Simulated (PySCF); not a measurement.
Gas-phase reaction: 2 NH₃ + 3 C₆H₆ → 2 (CH₃)₃N + 3 C₄H₂

Energies from PySCF, thermal terms from the rigid-rotor harmonic-oscillator model, ideal gas at 1 bar. † marks an energy on the PBE0/def2-TZVP geometry and frequencies; other levels use their own. MP2 and CCSD(T) freeze the core. 6-31G* has spherical d functions here. All species are closed-shell singlets. B3LYP is the form with VWN-RPA correlation. MP2 isn't extrapolated to the basis-set limit; its ΔH°(298 K) is 1181.2 kJ in def2-SVP and 1201.0 kJ in def2-TZVPP. CCSD(T) isn't extrapolated to the basis-set limit. The harmonic model lacks anharmonicity and excited electronic states, which grow with temperature; levels with a mode under 35 cm⁻¹ are left out. Internal rotation in (CH₃)₃N is treated as a harmonic vibration of one conformer, which makes the entropy rough.

```
level               ΔE electronic, kJ  ΔH°(298 K), kJ  ΔS°(298 K), J/K  ΔG°(1400 K), kJ
------------------  -----------------  --------------  ---------------  ---------------
B3LYP/6-31G*                     1176            1150              117              940
B3LYP/def2-TZVP†                 1182            1150              126              925
CCSD(T)/def2-SVP†                1185            1153              126              928
HF/6-31G*                        1172            1150              109              955
M06-2X/def2-TZVP†                1181            1149              126              924
MP2/def2-SVP†                    1214            1181              126              956
MP2/def2-TZVPP†                  1233            1201              126              976
PBE/def2-SVP                     1245            1210              127              981
PBE0/def2-SVP†                   1318            1285              126             1060
ωB97M-V/def2-TZVP†               1236            1203              126              978
```
ΔH° is lowest at M06-2X/def2-TZVP† and highest at PBE0/def2-SVP†. No reference value is set beside these.
